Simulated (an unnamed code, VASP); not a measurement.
## Cross-check of Si3Sn (ordered alloy, x = 0.25, built in the cubic cell of 8 atoms (invented)) between VASP and the unnamed code

Wanted: the spread between two codes on one cell, functional and k mesh. The cell is generated by rule, not measured, and may not be a known phase. The cell is taken from a series of runs on this material, whose earlier steps may have relaxed, scaled, displaced or heated it; both programs get it as it stands.

Calculated with the unnamed code; plane waves, with VASP 6.6.1 beside it; r2SCAN.

### Step 1. The starting structure

Symmetry: R-3m, No. 166, trigonal system. Conventional cell: a = 8.108 Å, b = 8.108 Å, c = 9.857 Å, α = 90.00°, β = 90.00°, γ = 120.00°. Nearest to Sn lie 3 Si at 2.56 Å and 1 Sn at 2.69 Å. Si has 3 Si at 2.40 to 2.41 Å and 1 Sn at 2.56 Å nearest. Farther neighbours are not listed.

Coordinates:

```cif
data_structure
_symmetry_space_group_name_H-M 'P 1'
_symmetry_Int_Tables_number 1
_cell_length_a 5.7195
_cell_length_b 5.7195
_cell_length_c 5.7195
_cell_angle_alpha 90.282
_cell_angle_beta 90.282
_cell_angle_gamma 90.282
_cell_volume 187.09
loop_
_atom_site_label
_atom_site_type_symbol
_atom_site_fract_x
_atom_site_fract_y
_atom_site_fract_z
_atom_site_occupancy
Sn1 Sn 0.86334 0.86334 0.86334 1
Sn2 Sn 0.13666 0.13666 0.13666 1
Si3 Si 0.86296 0.38574 0.38574 1
Si4 Si 0.38574 0.86296 0.38574 1
Si5 Si 0.38574 0.38574 0.86296 1
Si6 Si 0.13704 0.61426 0.61426 1
Si7 Si 0.61426 0.13704 0.61426 1
Si8 Si 0.61426 0.61426 0.13705 1
```

### Step 2. The unnamed code: relaxation of cell and atoms, r2SCAN, pair 1

The unnamed code runs on its PAW soft_1 files.

The relaxed volume is the usual yardstick between codes: in a stiff, nearly cubic crystal its relative difference is about their pressure difference at one cell divided by the bulk modulus.

File input.yaml:

```yaml
crystal:
  lattice:
    - [4.0542164028, 2.3407029315, 3.2858254311]
    - [-4.0542164028, 2.3407029315, 3.2858254311]
    - [0.0, -4.681405863, 3.2858254311]
  atoms:
    - { symbol: Sn, position: [0.863337577, 0.863337577, 0.863337577] }
    - { symbol: Si, position: [0.8629550063, 0.3857356414, 0.3857356414] }
    - { symbol: Si, position: [0.3857356414, 0.8629550063, 0.3857356414] }
    - { symbol: Si, position: [0.3857356414, 0.3857356414, 0.8629550063] }
    - { symbol: Sn, position: [0.136662423, 0.136662423, 0.136662423] }
    - { symbol: Si, position: [0.1370449937, 0.6142643586, 0.6142643586] }
    - { symbol: Si, position: [0.6142643586, 0.1370449937, 0.6142643586] }
    - { symbol: Si, position: [0.6142643586, 0.6142643586, 0.1370449937] }
kpoints:
  mp_grid: { grid: [6, 6, 6] }
hamiltonian:
  xc: r2scan
  pseudopotentials: { kind: paw, paw: { folder: soft_1 } }
scf:
  occupations: { method: gaussian, width: 0.01 }
output:
  forces: true
  stress: true
  eigenvalues: true
relax:
  adjacent_minimum: "off"
  f_tol: 0.005
  max_steps: 80
  cell: { stress_tol: 0.05 }
```

Command:

```bash
dft run input.yaml --threads 4 --pin off --max-ram 9216MiB --backend cpu --events-out ev --progress --plain --runs-dir out
```

Numbers of over 12 decimals in the logs are rounded to 6 here.

Log:

```text
Engine: dft, x86_64-unknown-linux-gnu
Pseudopotentials: kind: paw
Pseudopotential: Sn, paw, valence charge 14, recommended cutoff 500 eV (meta_gga), soft_1/Sn.paw
Pseudopotential: Si, paw, valence charge 4, recommended cutoff 500 eV (meta_gga), soft_1/Si.paw
Functional definition: r2SCAN
  parameter k0 = 0.174
  parameter k1 = 0.065
  parameter a1 = 4.9479
  exchange = r2scan_x(k0 = k0, k1 = k1, a1 = a1)
  correlation = r2scan_c
Crystal: 8 atoms, lattice volume = 187.089 Å³
Basis set: ecut = 500 eV, 4763 PW (Γ), exchange–correlation on 180×180×180 points (64 copies of the dense FFT grid, shifted against one another)
Bands: 34, of which v1, the nominal top of the filled ones, is band 26 counted from 1 (25 counted from 0)
Symmetry: 12 space group operations
Space group: R-3m (ITA 166), of the structure as read, at distance tolerance 5.7e-5 Å
k-points: 32 of 216
Non-local potential: Sn, projectors of the file, l = 0: 2, l = 1: 2, l = 2: 2, l = 3: 1
Non-local potential: Si, projectors of the file, l = 0: 2, l = 1: 2, l = 2: 1
PAW form: soft (Blöchl's): semilocal exchange-correlation on the pseudo side does not see the compensation charge
PAW frozen core: Sn, regenerated for the run's functional (the file was generated under x = pbe(κ = 0.804, μ = 0.219515), c = pbe(β = 0.066725))
PAW frozen core: Si, regenerated for the run's functional (the file was generated under x = pbe(κ = 0.804, μ = 0.219515), c = pbe(β = 0.066725))
PAW one-centre angular grid: Sn, 590 points (default); XC on 160 Gauss nodes
PAW one-centre angular grid: Si, 302 points (default); XC on 160 Gauss nodes
Initial density: superposition of atomic densities (chi_scale 0.1, normalization cell, long waves kept (reshape's long-wave potential 0.01 eV rms))
Initial wavefunctions: pseudopotential atomic-orbital guess
Functional: x = r2scan, c = r2scan; τ floored in thin density (d = 2e-4 eV/Å³)
SCF iter   1: F=—  HF=-15910.648132 eV  |F-HF|=—  |Δ(HF+E_count)|=         —  Δρ=3.80e-2  dr2=2.57e0  dr2_τ=4.07e-2  ethr=3.10e-3  ⟨swp⟩=8.1  Hψ=5614  notcnv=0
preconditioner: auto → Resta (q_TF=auto, 2.204 Å⁻¹)  ε∞=4.6  [insulator: Δε(μ)=0.044 eV  Ē_g=8.092 eV  σ=0.010 eV  W_gap=1.00  n_scr=32 (ndim 8)  ℏωp=15.4 eV  f_vac=0.000  D(μ)=0.01/eV (n_scr^D=0)  ε∞_Penn≈4.6]
SCF iter   2: F=—  HF=-15910.647520 eV  |F-HF|=—  |Δ(HF+E_count)|=   6.11e-4  Δρ=2.33e-2  dr2=9.52e-1  dr2_τ=2.51e-3  ethr=3.10e-3  ⟨swp⟩=2.0  Hψ=1513  notcnv=0  defer=87
SCF iter   3: F=—  HF=-15910.715719 eV  |F-HF|=—  |Δ(HF+E_count)|=   6.82e-2  Δρ=2.35e-3  dr2=1.53e-2  dr2_τ=1.87e-4  ethr=1.83e-3  ⟨swp⟩=3.6  Hψ=1720  notcnv=0  defer=87
SCF iter   4: F=—  HF=-15910.718074 eV  |F-HF|=—  |Δ(HF+E_count)|=   2.36e-3  Δρ=9.00e-4  dr2=2.13e-3  dr2_τ=2.44e-5  ethr=2.94e-5  ⟨swp⟩=2.3  Hψ=2018  notcnv=0  defer=87
SCF iter   5: F=—  HF=-15910.718671 eV  |F-HF|=—  |Δ(HF+E_count)|=   5.97e-4  Δρ=1.68e-4  dr2=5.40e-5  dr2_τ=1.13e-6  ethr=4.10e-6  ⟨swp⟩=2.2  Hψ=1930  notcnv=0  defer=87
SCF iter   6: F=—  HF=-15910.718675 eV  |F-HF|=—  |Δ(HF+E_count)|=   3.78e-6  Δρ=2.91e-5  dr2=1.47e-6  dr2_τ=2.66e-8  ethr=1.04e-7  ⟨swp⟩=2.0  Hψ=1920  notcnv=0  defer=87
SCF iter   7: F=-15910.718676 eV  HF=-15910.718676 eV  |F-HF|=7.11e-9  |Δ(HF+E_count)|=   1.08e-6  Δρ=4.92e-6  dr2=4.88e-8  dr2_τ=1.90e-9  ethr=1.92e-10  ⟨swp⟩=14.2  Hψ=6490  notcnv=0
SCF 1 converged in 7 iterations: F = -15910.718676 eV  dr2 = 4.88e-8
  greatest PAW one-centre occupation: 0.989 electrons in one spin orbital (limit 2), on the Sn atom at site 4 (counted from 0), in its partial waves of l = 2
relax step   1: F+E_penalty+E_count = -15910.71867613 eV  Δ(F+E_penalty+E_count) = +0.000e0 eV  max|allowed force component| = 3.583e-2 eV/Å  Δτ_max = 0.0000 Å  P = +0.005 GPa  Ω = 187.089 Å³  (7 SCF iters, dr2 threshold 1.00e-7 eV, accepted)
[...]
relax step   2: F+E_penalty+E_count = -15910.71837016 eV  Δ(F+E_penalty+E_count) = +3.060e-4 eV  max|allowed force component| = 8.914e-2 eV/Å  Δτ_max = 0.0066 Å  P = +0.062 GPa  Ω = 187.020 Å³  energy of the carried Pulay correction = +6.161e-6 eV  (5 SCF iters, dr2 threshold 8.02e-8 eV, rejected (line search))
[...]
relax step   3: F+E_penalty+E_count = -15910.71877572 eV  Δ(F+E_penalty+E_count) = -9.959e-5 eV  max|allowed force component| = 1.252e-3 eV/Å  Δτ_max = 0.0022 Å  P = +0.009 GPa  Ω = 187.103 Å³  energy of the carried Pulay correction = -1.187e-6 eV  (7 SCF iters, accepted)
[...]
relax step   4: F+E_penalty+E_count = -15910.71877669 eV  Δ(F+E_penalty+E_count) = -9.623e-7 eV  max|allowed force component| = 1.251e-3 eV/Å  Δτ_max = 0.0000 Å  P = +0.009 GPa  Ω = 187.103 Å³  stress off target by 9.19e-3 GPa  SCF on the basis re-selected at this cell (its energy is not comparable with the rows above)  (4 SCF iters)
basis re-selected at this cell: Δ(F+E_penalty+E_count) = -9.623e-7 eV, ΔP = -0.000 GPa vs the last step (what re-selecting the basis moved, of the pressure what is left beyond the Pulay correction that the steps carried, after the strain that the cell walked since its last selection, with what the two solves' SCF thresholds leave and, on support functions, any second-order correction that the steps lacked; it is no m [...]
SCF converged after 4 iterations
Free energy (F): -15910.718777 eV
Harris-Foulkes:  -15910.718777 eV  (|F-HF|=4.18e-11)
Internal energy: -15910.718777 eV  (E = F + TS)
E sigma→0 (E₀):  -15910.718777 eV
Fermi energy:    7.119942 eV
--- Per-component energies (eV) ---
  E_band       = -244.515114
  E_kinetic    = 577.271163
  E_local      = -3201.027679  (includes V_loc(G=0)·N_el)
  E_nonlocal   = 420.667430
  E_hartree    = 1543.805681
  E_xc         = -544.375087
  E_vxc        = -471.847987  (∫ρ·V_xc dr)
  E_paw        = -11901.159266  (= ΣΔE_a)
  E_vpaw       = -679.933028  (= ΣTr[D̂ρ^β])
  E_aug_tail   = 0.000280  (compensation charges beyond the density's cutoff)
  E_vtau       = 22.743246  (kinetic-family band-sum trace: ∫τ·v_τ [+ j·A + Jᵃ·Aᵃ] dr)
  E_ewald      = -2806.913342
  E_core_change = 1.012044  (= ΣΔE_core)
  E_smearing   = -0.000000  (= −TS)
  E_closure    = -0.000000  (closes the sum)
  Σ components = -15910.718777   (vs F -15910.718777, Δ=0.00e0)
--- Forces (eV/Å), atoms counted from 1 ---
  atom   1  Sn     0.00000000     0.00000000     0.00022288
  atom   2  Si     0.00098834     0.00057062    -0.00125150
  atom   3  Si    -0.00098834     0.00057062    -0.00125150
  atom   4  Si    -0.00000000    -0.00114124    -0.00125150
  atom   5  Sn     0.00000000    -0.00000000    -0.00022288
  atom   6  Si    -0.00098834    -0.00057062     0.00125150
  atom   7  Si     0.00098834    -0.00057062     0.00125150
  atom   8  Si    -0.00000000     0.00114124     0.00125150
  max |Σ_I F_I| component: 1.86e-17 eV/Å
--- Stress (GPa, compression-positive) ---
        0.009195       0.000000       0.000000
        0.000000       0.009195      -0.000000
        0.000000      -0.000000       0.009137
  P = ⅓ Tr σ = 0.0092 GPa (0.092 kbar)
--- Band table (eV; the first three rows and the last of 32) ---
  k-point 0: bands = [... 22 lower, 3.9846, 6.8600, 6.8600, 7.0847, 7.1552, 7.3822, 7.8878, 7.8878, ... 4 higher]
  k-point 1: bands = [... 22 lower, 4.0401, 6.0849, 6.4575, 6.6484, 7.4933, 7.6773, 8.1847, 8.3671, ... 4 higher]
  k-point 2: bands = [... 22 lower, 4.3394, 4.6847, 5.7021, 5.9048, 7.6585, 8.3168, 8.9500, 9.5402, ... 4 higher]
  k-point 31: bands = [... 22 lower, 5.4961, 5.9681, 5.9681, 6.5676, 7.8358, 7.8358, 7.9940, 8.4943, ... 4 higher]
--- Relaxed structure (3 steps of the walk, 2 accepted, 1 SCFs on fresh bases) ---
  F+E_penalty+E_count = -15910.71877669 eV   max|allowed force component| = 1.251e-3 eV/Å   (the final SCF, on the basis selected at the relaxed cell)
  cell:  # Å, volume = 187.1026 Å³
    - [4.053364, 2.340211, 3.287442]
    - [-4.053364, 2.340211, 3.287442]
    - [0, -4.680421, 3.287442]
  atoms:
    - { symbol: Sn, position: [0.863562, 0.863562, 0.863562] }
    - { symbol: Si, position: [0.863059, 0.385727, 0.385727] }
    - { symbol: Si, position: [0.385727, 0.863059, 0.385727] }
    - { symbol: Si, position: [0.385727, 0.385727, 0.863059] }
    - { symbol: Sn, position: [0.136438, 0.136438, 0.136438] }
    - { symbol: Si, position: [0.136941, 0.614273, 0.614273] }
    - { symbol: Si, position: [0.614273, 0.136941, 0.614273] }
    - { symbol: Si, position: [0.614273, 0.614273, 0.136941] }
```

The job ended after 59 s (4 threads of Intel Xeon at 2.50GHz (Skylake/Cascade Lake), shared host; peak memory 1 GiB).

The column dr2 measures how far the density is from self-consistency, as an energy; F and HF (Harris–Foulkes) agree once it is small.

(Part 1 of 2 ends here.)

[Lines on the potential files, build, host, timing and source positions are cut from VASP's logs without a mark.]

[Logs are printed without paths, hosts, clocks, repeated set-up lines and the standing remarks that a program may print on its own settings, such as how far it seeks lower states.]

[Hosts, paths, dates, database ids (printed as entryN), source tags and the programs' standing remarks are cut or masked in the printed files.]

[VASP runs that did not converge can be left out without a line of their own.]
